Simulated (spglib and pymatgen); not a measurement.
# Tm2CoGe2 in C2/m

Space group C2/m (No. 12); a = 10.2103 Å, b = 4.1267 Å, c = 10.0041 Å, α = 90.00°, β = 117.31°, γ = 90.00°

| atom | site | symmetry | x | y | z |
|---|---|---|---|---|---|
| Tm | 4i | m | 0.1892 | 0.0000 | 0.1166 |
| Tm | 4i | m | 0.0079 | 0.0000 | 0.3339 |
| Co | 4i | m | 0.2733 | 0.0000 | 0.6578 |
| Ge | 4i | m | 0.4848 | 0.0000 | 0.1215 |
| Ge | 4i | m | 0.3431 | 0.0000 | 0.4391 |

**Question.** How many optical modes are there at Γ, of which symmetry, and which show in IR and Raman spectra?

**Answer.** Point group 2/m, 10 atoms in the primitive cell, 30 modes. Γ = 10Ag + 5Bg + 5Au + 10Bu. Acoustic: Au + 2Bu. IR active: 4Au + 8Bu. Raman active: 10Ag + 5Bg. Silent: none. (Labels as in phonopy's character tables, standard setting.)

The structure is the DFT-relaxed one (GGA, GGA+U or r2SCAN) of Materials Project entry mp-1079667. (spglib and pymatgen; tolerance 0.01 Å.)
